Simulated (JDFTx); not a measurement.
System: YIr(100) (Pm-3m bulk; lattice of mp-30746, not re-optimised at this level), 1x1 cell of 5 atoms in 5 planes (Ir outermost, slab composition Y2Ir3), area 11.67 Å² a face, 6.8 Å between the outermost planes in a cell 22.8 Å high; k mesh 6×6×1, Fermi width 0.01 Ha, no spin polarisation. Whether this polymorph is the ambient one wasn't checked.

All numbers are PBE, GBRV ultrasoft potentials, plane waves to 20/100 Ha results from a modified build of JDFTx, not measurements. Vacuum. The outer atoms relax from bulk positions, keeping the cell's symmetry; the lattice is not PBE's own optimum in this code, and that strain can shift the moves by a few hundredths of an ångström. Input:

```
lattice \
  6.4559280513 0.0000000000 0.0000000000 \
  0.0000000000 6.4559280513 0.0000000000 \
  0.0000000000 0.0000000000 43.0857556415
coords-type Lattice
ion Ir 0.0000000000 0.0000000000 -0.1498390350 1
ion Ir 0.0000000000 0.0000000000 0.0000000000 0
ion Ir 0.0000000000 0.0000000000 0.1498390350 1
ion Y 0.5000000000 0.5000000000 -0.0749195180 0
ion Y 0.5000000000 0.5000000000 0.0749195180 0
ion-species pseudo/ir_pbe_v1.2.upf
ion-species pseudo/y_pbe_v1.4.upf
elec-cutoff 20 100
elec-ex-corr gga-PBE
coulomb-interaction Slab 001
coulomb-truncation-embed 0 0 0
kpoint-folding 6 6 1
elec-smearing Fermi 0.01
lcao-params 10
elec-n-bands 46
electronic-scf nIterations 100 energyDiffThreshold 1e-07
ionic-minimize nIterations 10 energyDiffThreshold 1e-5 knormThreshold 4e-4
dump-name vac.$VAR
dump End State Ecomponents EigStats BandEigs Forces ElecDensity IonicPositions Fillings Kpoints Dtot
```

How far do the free atoms of the upper face move along the normal, and how much energy is released?

Ir (atom 3) -0.34 Å (positive: outward). The free energy falls by 0.427 eV per cell, 293 mJ/m².
